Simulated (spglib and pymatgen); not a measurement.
# SmGePd₂ in Pnma

Space group Pnma (No. 62); a = 7.526 Å, b = 7.048 Å, c = 5.670 Å, α = β = γ = 90.00°

```tsv
atom	site	symmetry	x	y	z
Sm	4c	.m.	0.0311	0.2500	0.6484
Ge	4c	.m.	0.3777	0.2500	0.3517
Pd	8d	1	0.1789	0.0520	0.0884
```

Describe the stacking of atomic layers parallel to (011) and the surface mesh of an ideal cut.

Surface mesh 7.526 Å × 9.046 Å, angle 90.0°, area 68.08 Å². The stacking repeats (up to a lateral shift) every 4.418 Å. Layers (atoms within 0.1 Å grouped), per mesh:

```tsv
layer	height (Å)	atoms	gap to next (Å)
1	0.00	Ge2	0.29
2	0.29	Pd2	0.32
3	0.61	Pd2	0.29
4	0.90	Ge2	1.14
5	2.04	Pd2	0.17
6	2.21	Sm2	0.90
7	3.11	Sm2	0.17
8	3.28	Pd2	1.14
```

The structure is the DFT-relaxed one (GGA, GGA+U or r2SCAN) of Materials Project entry mp-1188088. Worked out with spglib and pymatgen to 0.01 Å.
